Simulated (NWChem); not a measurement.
|  | SMILES | formula | geometry optimised at |
|---|---|---|---|
| A | FC1=COC1 | C3H3FO | B3LYP/6-31G* (spherical d) |
| B | [NH]=[Cr](=[NH])([F])[Cl] | CrN2H2ClF | PBE0/def2-SVP |
| C | COCOC | C3H8O2 | B3LYP/6-31G* (spherical d) |
| D | [NH2][Ge@@H]1[N]=C[O]1 | CH4GeN2O | PBE0/def2-SVP |

Problem. Rank by dipole moment, lowest first, as NWChem gives it at PBE/6-31G*. Flexible species stand in one conformer each, which need not be the lowest.

Solution. A (0.51 D), C (1.63 D), D (3.00 D), B (4.32 D)
